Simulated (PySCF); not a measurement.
ClO₃Re, singlet, geometry from GFN2-xTB (such geometries of metal compounds can be far from the true shape) (core potentials on Re); BLYP/def2-SVPD (PySCF).

The PySCF input:
```python
from pyscf import gto, scf, dft

mol = gto.M(
    atom='''
Re    0.168127   -0.013475   -0.119101
O     1.159726    1.265713    0.262769
O     0.904925   -1.467002    0.212262
O    -0.329928    0.062255   -1.703911
Cl   -1.558074    0.124877    1.103743
''',
    basis='def2-svpd',
    ecp={'Re': 'def2-svpd'},
    charge=0,
    spin=0,
    verbose=4,
)

mf = dft.RKS(mol)
mf.xc = 'blyp'
mf.grids.atom_grid = (99, 590)
mf.grids.prune = None
mf.kernel()
```

Question: Predict the main parts of the log of this PySCF run.

Answer: 
```
PySCF version 2.14.0

[INPUT] verbose = 4
[INPUT] num. atoms = 5
[INPUT] num. electrons = 56
[INPUT] charge = 0
[INPUT] spin (= nelec alpha-beta = 2S) = 0
[INPUT] symmetry False subgroup None
[INPUT] Mole.unit = angstrom
[INPUT] Symbol           X                Y                Z      unit          X                Y                Z       unit  Magmom
[INPUT]  1 Re     0.168127000000  -0.013475000000  -0.119101000000 AA    0.317713984145  -0.025464059529  -0.225068271162 Bohr   0.0
[INPUT]  2 O      1.159726000000   1.265713000000   0.262769000000 AA    2.191564519537   2.391850922302   0.496561444026 Bohr   0.0
[INPUT]  3 O      0.904925000000  -1.467002000000   0.212262000000 AA    1.710060413272  -2.772232004189   0.401117046652 Bohr   0.0
[INPUT]  4 O     -0.329928000000   0.062255000000  -1.703911000000 AA   -0.623473560826   0.117644899885  -3.219925130634 Bohr   0.0
[INPUT]  5 Cl    -1.558074000000   0.124877000000   1.103743000000 AA   -2.944333141806   0.235983329257   2.085771981906 Bohr   0.0

nuclear repulsion = 285.660828253845
number of shells = 51
number of NR pGTOs = 204
number of NR cGTOs = 131
basis = def2-svpd
ecp = {'Re': 'def2-svpd'}

******** <class 'pyscf.dft.rks.RKS'> ********
method = RKS
initial guess = minao
damping factor = 0
level_shift factor = 0
DIIS = <class 'pyscf.scf.diis.CDIIS'>
diis_start_cycle = 1
diis_space = 8
diis_damp = 0
SCF conv_tol = 1e-09
SCF conv_tol_grad = None
SCF max_cycles = 50
direct_scf = True
direct_scf_tol = 1e-13
XC library pyscf.dft.libxc version 7.1.2
    S. Lehtola, C. Steigemann, M. J. T. Oliveira, and M. A. L. Marques,  SoftwareX 7, 1–5 (2018)
XC functionals = blyp
    A. D. Becke,  Phys. Rev. A 38, 3098 (1988)
    C. Lee, W. Yang, and R. G. Parr,  Phys. Rev. B 37, 785 (1988)
    B. Miehlich, A. Savin, H. Stoll, and H. Preuss,  Chem. Phys. Lett. 157, 200 (1989)
radial grids:
    Treutler-Ahlrichs [JCP 102, 346 (1995); DOI:10.1063/1.469408] (M4) radial grids

becke partition: Becke, JCP 88, 2547 (1988); DOI:10.1063/1.454033
pruning grids: None
grids dens level: 3
symmetrized grids: False
atomic radii adjust function: <function treutler_atomic_radii_adjust>
User specified grid scheme (99, 590)
small_rho_cutoff = 0
Set gradient conv threshold to 3.16228e-05
Initial guess from minao.
tot grids = 292056
init E= -751.971313950202
  HOMO = -0.567077124248187  LUMO = -0.373660982006977  gap/eV = 5.26312
cycle= 1 E= -763.265525343339  delta_E= -11.3  |g|= 1.92  |ddm|= 7.99
  HOMO = -0.0969624938637633  LUMO = -0.0614615517340626  gap/eV = 0.96603
cycle= 2 E= -754.129440974814  delta_E= 9.14  |g|= 6.01  |ddm|= 8.27
  HOMO = -0.272800228226443  LUMO = -0.0967499279728899  gap/eV = 4.79057
cycle= 3 E= -763.901612175303  delta_E= -9.77  |g|= 0.581  |ddm|= 7.74
  HOMO = -0.341466905699133  LUMO = -0.174450150687504  gap/eV = 4.54476
cycle= 4 E= -763.961875042426  delta_E= -0.0603  |g|= 0.315  |ddm|= 0.94
  HOMO = -0.314670734726421  LUMO = -0.143460444696242  gap/eV = 4.65887
cycle= 5 E= -763.984702679438  delta_E= -0.0228  |g|= 0.0538  |ddm|= 0.37
  HOMO = -0.309126730914849  LUMO = -0.137255617621069  gap/eV = 4.67685
cycle= 6 E= -763.985091366709  delta_E= -0.000389  |g|= 0.0316  |ddm|= 0.0891
  HOMO = -0.31174713990534  LUMO = -0.139486463350704  gap/eV = 4.68745
cycle= 7 E= -763.985388104491  delta_E= -0.000297  |g|= 0.00513  |ddm|= 0.043
  HOMO = -0.311749945456421  LUMO = -0.139621765835844  gap/eV = 4.68385
cycle= 8 E= -763.985395884557  delta_E= -7.78e-06  |g|= 0.00158  |ddm|= 0.00637
  HOMO = -0.311698549557965  LUMO = -0.139601947788361  gap/eV = 4.68299
cycle= 9 E= -763.985395211132  delta_E= 6.73e-07  |g|= 0.00245  |ddm|= 0.00239
  HOMO = -0.311674279536897  LUMO = -0.139576870253631  gap/eV = 4.68301
cycle= 10 E= -763.98539640223  delta_E= -1.19e-06  |g|= 0.000245  |ddm|= 0.0017
  HOMO = -0.311662544525463  LUMO = -0.139575592724008  gap/eV = 4.68272
cycle= 11 E= -763.98539641493  delta_E= -1.27e-08  |g|= 5.9e-05  |ddm|= 0.000297
  HOMO = -0.311664013712512  LUMO = -0.139576284932841  gap/eV = 4.68275
cycle= 12 E= -763.98539641569  delta_E= -7.6e-10  |g|= 1.29e-05  |ddm|= 5.84e-05
  HOMO = -0.311666328807094  LUMO = -0.139577185661684  gap/eV = 4.68278
Extra cycle  E= -763.985396415267  delta_E= 4.23e-10  |g|= 4.74e-05  |ddm|= 4.44e-05
converged SCF energy = -763.985396415267
```
